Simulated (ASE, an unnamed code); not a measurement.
composition Si15As, cell Si60As4, brought to this temperature after a much hotter stage, target 2090 K and zero pressure, same cell contents at two levels. Level A: the machine-learned potential CHGNet 0.3.0 (ASE), 6.0 ps [in the run: it was liquid; mean temperature 2061 K (target 2090 K)]. Level B: PBE (unnamed code), 6.0 ps; it ended at a mean pressure of -0.3 ± 0.1 GPa and 2109 K.

The cell was prepared with CHGNet: 80 FIRE steps from the random lattice; melt: 1200 steps of 1.5 fs, 2839 K, NVT (Langevin); cool: 300 steps of 1.5 fs, 2839 to 2090 K, NVT (Langevin); cool: 600 steps of 2.0 fs, 2090 K, Langevin with a Berendsen-type barostat every 10 steps; settle: 1200 steps of 2.0 fs, 2090 K, Langevin with a Berendsen-type barostat every 10 steps; hold: 300 steps, 2090 K, NVT (Langevin) at the mean cell. DFT then ran 330 Langevin steps, with the cell rescaled towards the target pressure between stages. The solute's share, one atom in sixteen, is far above doping levels in devices. On the run's last frame a denser k-mesh moved the forces by 0.092 eV/Å rms, the static pressure by 0.08 GPa and the free energy by 5 meV/atom, which is about how far such values are converged. Warnings of the run: stress scf threshold loose, symmetry auto disabled.

| quantity | level A | level B |
|---|---|---|
| volume per atom | 20.7 Å³ | 20.2 Å³ |
| density | 2.49 g/cm³ | 2.55 g/cm³ |
| first peak of g(As-Si) | 2.48 Å, height 1.6 | 2.51 Å, height 1.9 |
| first minimum of g(As-Si) | near 3.2 Å | near 3.1 Å |
| first peak of g(Si-Si) | 2.44 Å, height 2.2 | 2.46 Å, height 2.1 |
| first minimum of g(Si-Si) | near 3.3 Å | near 3.3 Å |
| coordination of As (to each level's first minimum) | 4.8 (5-fold 32 %, 4-fold 28 %, 6-fold 17 %) | 5.1 (5-fold 33 %, 6-fold 23 %, 4-fold 22 %) |
| coordination of Si (to each level's first minimum) | 6.7 (7-fold 28 %, 6-fold 26 %, 8-fold 18 %) | 6.5 (6-fold 29 %, 7-fold 28 %, 5-fold 16 %) |
| Si-Si-Si angle | mean 98°, spread 33°, most frequent near 52° | mean 98°, spread 33°, most frequent near 94° |
| As-Si-Si angle | mean 101°, spread 32°, most frequent near 98° | mean 100°, spread 31°, most frequent near 86° |
| Si-As-Si angle | mean 98°, spread 33°, most frequent near 100° | mean 99°, spread 32°, most frequent near 100° |
| state | all species diffuse (liquid) | all species diffuse (liquid) |
| diffusion coefficient of Si (no finite-size correction) | 36 × 10⁻⁵ cm²/s (± 2) | 34 × 10⁻⁵ cm²/s (± 5) |
| mean vibrational (phonon) frequency | 4.8 THz | 4.8 THz |

Level A scored on frames of level B's trajectory:
The rms force component in DFT is 0.91 eV/Å, the rms force difference, CHGNet less DFT is 0.240 eV/Å and the relative force difference is 26 %. The slope of CHGNet against DFT forces is 0.96. The rms difference of relative energies comes out as 7.8 meV/atom and the spread of DFT energies over the frames comes out as 18.5 meV/atom. The static pressure, CHGNet less DFT comes out as -0.37 GPa and the force difference by element is As 0.262, Si 0.239 eV/Å.
